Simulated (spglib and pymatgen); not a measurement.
Film: RbCrSe2, R3m, hexagonal axes (No. 160), a = b = 3.8547 Å, c = 23.2329 Å, α = β = 90.00°, γ = 120.00°.

Substrate: ZnO, P6₃mc (No. 186), a = b = 3.2373 Å, c = 5.2221 Å, α = β = 90.00°, γ = 120.00°; face (001).

Problem. Find a small coincidence cell for low-index faces of RbCrSe2 on ZnO (001), and its misfit.

Solution. Several could match; the one computed here: lattice matching after Zur and McGill, cells up to 250 Å², about 3 % in length and 1 % in angle, strain as put on the film; geometry alone, chemistry at the interface ignored.

```json
[
 {"film face": "(001)", "film meshes": "9", "substrate meshes": "13", "area (Å²)": "118.0", "side 1 (Å)": "11.67", "side 2 (Å)": "11.67", "angle (°)": "60.0", "strain 1 (%)": "+0.9", "strain 2 (%)": "+0.9"},
 {"film face": "(100)", "film meshes": "none", "substrate meshes": "–", "area (Å²)": "–", "side 1 (Å)": "–", "side 2 (Å)": "–", "angle (°)": "–", "strain 1 (%)": "–", "strain 2 (%)": "–"},
 {"film face": "(110)", "film meshes": "none", "substrate meshes": "–", "area (Å²)": "–", "side 1 (Å)": "–", "side 2 (Å)": "–", "angle (°)": "–", "strain 1 (%)": "–", "strain 2 (%)": "–"},
 {"film face": "(012)", "film meshes": "6", "substrate meshes": "21", "area (Å²)": "190.6", "side 1 (Å)": "11.67", "side 2 (Å)": "16.82", "angle (°)": "76.1", "strain 1 (%)": "+0.9", "strain 2 (%)": "+1.5"}
]
```

ZnO: Coordinates from mp-2133 of the Materials Project (computed, not measured).

Structure: Materials Project mp-1206603, relaxed with DFT. By spglib and pymatgen, symprec 0.01 Å.
